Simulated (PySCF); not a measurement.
Gas-phase reaction: 2 Al(CH3)Cl2 + 2 Al ⇌ Al(CH3)2Cl + 3 AlCl

Computed with PySCF and rigid-rotor harmonic-oscillator thermochemistry at 1 bar. † marks an energy on the PBE0/def2-TZVP geometry and frequencies; other levels use their own. 6-31G* has spherical d functions here. Open shells (unrestricted): Al (multiplicity 2); the rest are closed-shell singlets. Spin-orbit splitting is ignored; it lowers the true energy and changes the entropy of Al. B3LYP is the form with VWN-RPA correlation. Al(CH3)Cl2, Al(CH3)2Cl: computed as isolated molecules; such fragments, hydroxides, amides, oligomers or adducts are transient or little studied in the gas.

```tsv
level	ΔH°(298 K), kJ
B3LYP/def2-TZVP†	…
BLYP/def2-TZVP†	…
HF/6-31G*	-137
HF/def2-TZVP†	-128
PBE/def2-TZVP†	-221
```

Question: Fill in the missing entries.

Answer: 
- B3LYP/def2-TZVP†, ΔH°(298 K), kJ: -227
- BLYP/def2-TZVP†, ΔH°(298 K), kJ: -240
